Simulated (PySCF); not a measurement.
Calculation: PySCF 2.14.0 with PBE-D3(BJ)/def2-TZVP // B3LYP-D3(BJ)/def2-TZVP. All species are isolated molecules in the gas phase. One relaxed conformer stands for a flexible species; it need not be the lowest. Excitations are Tamm–Dancoff values on a coarser integration grid. The basis has no diffuse functions, so Rydberg states are missing or too high.

Reference species (SMILES): `[AlH2][SH]` (neutral, multiplicity 1).

```json
{
 "HOMO": "-6.67 eV",
 "LUMO": "-2.16 eV",
 "T1 excitation (TDA)": "4.16 eV"
}
```

Changed species: `C(=O)(S)O` (S–C–O–H torsion 180°, O–C–S–H torsion 0°) (X = carboxy; the reference has X = AlH2).

Problem. Predict the effect on the HOMO, LUMO and T1 excitation (TDA).

Solution. the HOMO falls by 0.13 eV, to -6.80 eV; the LUMO rises by 0.99 eV, to -1.17 eV; the T1 excitation (TDA) goes up by 1.11 eV, to 5.27 eV.
